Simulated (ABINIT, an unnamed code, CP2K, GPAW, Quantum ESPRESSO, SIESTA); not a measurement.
Li2Cu3Ge (P1, 6 atoms in the cell) computed with different codes at matched settings

Self-consistent single point.

```yaml
crystal:
  lattice:
    - [2.48373, 1.43398, 3.94919]
    - [-2.48373, 1.43398, 3.94919]
    - [0.00000, -2.86796, 3.94919]
  atoms:
    - { symbol: Li, position: [0.63396, 0.62056, 0.63281] }
    - { symbol: Li, position: [0.37594, 0.36832, 0.37588] }
    - { symbol: Cu, position: [0.99487, 0.50369, 0.00760] }
    - { symbol: Cu, position: [0.98554, 0.01702, 0.49361] }
    - { symbol: Cu, position: [0.52192, 0.98895, 0.98950] }
    - { symbol: Ge, position: [0.98777, 0.00147, 0.00061] }
```

Shared settings, as the unnamed code writes them: kpoints.mp_grid.grid = 4 4 4; scf.occupations.method = gaussian; scf.occupations.width = 0.0073 Ry. Potentials and cutoffs stand in the table.

```json
[
 {"code": "SIESTA", "model": "GGA PBEsol, numerical atomic orbitals DZP, PseudoDojo PBEsol standard norm-conserving potentials (rewritten from UPF to PSML)", "pressure (GPa)": "-1.59", "largest force (eV/Å)": "1.494", "cutoff": "grid 400 Ry"},
 {"code": "CP2K", "model": "PBEsol, GPW, DZVP-MOLOPT-SR-GTH basis, GTH-PBE potentials (GTH_POTENTIALS)", "pressure (GPa)": "0.95", "largest force (eV/Å)": "–", "cutoff": "grid 600 Ry"},
 {"code": "ABINIT", "model": "PBEsol, PAW (JTH v2.0 PBE PAW, files made for PBE)", "pressure (GPa)": "-1.59", "largest force (eV/Å)": "1.381", "cutoff": "30 Ha"},
 {"code": "unnamed code", "model": "PBEsol, PAW files made with PBE", "pressure (GPa)": "-1.60", "largest force (eV/Å)": "1.353", "cutoff": "30.9 Ry"},
 {"code": "GPAW", "model": "PBEsol, GPAW PAW datasets PBEsol (made by gpaw-setup)", "pressure (GPa)": "-1.07", "largest force (eV/Å)": "1.415", "cutoff": "800 eV"},
 {"code": "Quantum ESPRESSO", "model": "PBEsol, SSSP 1.1.2 efficiency (PBE) pseudopotentials", "pressure (GPa)": "-2.16", "largest force (eV/Å)": "1.361", "cutoff": "50 Ry"}
]
```

Size of the force on each atom (eV/Å): Sizes of forces hide their directions.

```csv
code,Li1,Li2,Cu3,Cu4,Cu5,Ge6
SIESTA,0.153,0.099,0.686,0.523,1.494,1.258
ABINIT,0.115,0.080,0.617,0.518,1.381,0.985
unnamed code,0.115,0.079,0.604,0.509,1.353,0.967
GPAW,0.117,0.081,0.632,0.527,1.415,1.008
Quantum ESPRESSO,0.116,0.079,0.609,0.514,1.361,0.969
```

A dash marks a value that a program does not give, or that is left out as unsure.

On the unnamed code's run: spin polarisation is off.

The spread over the programs that give each value: pressure within 3.11 GPa; largest force within 0.141 eV/Å.

SIESTA and CP2K use small atom-centred bases, whose incompleteness enters pressures, forces and empty levels differently from a plane-wave cutoff. The unnamed code's pressure is given at a fixed set of plane waves, as the other plane-wave codes print theirs; with its correction for the finite basis it is -1.55 GPa. In the pressure, CP2K (by 2.55) lies more than 1 GPa from the median of the plane-wave programs. In the force vectors, SIESTA (by 0.282) lies more than 0.08 eV/Å from the median of the plane-wave programs.

The starting cell comes from a database of computed structures (which also holds hypothetical and non-ambient phases and stackings), without a prior relaxation at this level. Its atoms were displaced at random from the sites of space group no. 166.

Keys are those of the unnamed code.
